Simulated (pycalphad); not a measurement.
All values are pycalphad results on the COST 507 light-alloy database (1999) (1 atm), not direct measurements. The data set is of 1999 and partly superseded. Diffusion is slow at the low end, where real alloys seldom reach equilibrium.

Molar enthalpy of Mg-1.13Al-1.2Cu (at.%) in equilibrium (SER reference):

```csv
T (K),H (kJ/mol),phases
1050,30.16,liquid
1010,28.79,liquid
970,27.42,liquid
930,26.05,liquid
910,25.37,liquid
890,19.98,hcp + liquid
850,16.59,hcp + liquid
810,14.82,hcp + liquid
790,13.16,hcp + LAVES_C15
770,12.55,hcp + LAVES_C15
730,11.34,hcp + LAVES_C15
690,10.15,hcp + LAVES_C15
650,8.98,hcp + LAVES_C15
610,7.83,hcp + LAVES_C15
570,6.66,hcp + LAVES_C15 + LAVES_C36
530,5.50,hcp + LAVES_C36
490,4.40,hcp + LAVES_C36
450,3.32,hcp + LAVES_C36
410,2.25,hcp + LAVES_C36
370,1.21,hcp + LAVES_C36
```

Cooling from 910 K to 790 K, across the freezing range, releases 12.2 kJ/mol, or 492 J/g. The slope is 34 J/(mol K) in the liquid and 31 J/(mol K) just below the solidus, where it includes any heat of precipitation. Liquidus 907 K, solidus 794 K. Changes were sought between steps of 20 K, so a narrower field can be missed.

Database names, with the compositions (at.%) that they take in these runs: LAVES_C15: Cu 39-42 Mg 33 Al 24-27; LAVES_C36: Cu 34-36 Mg 33 Al 31.
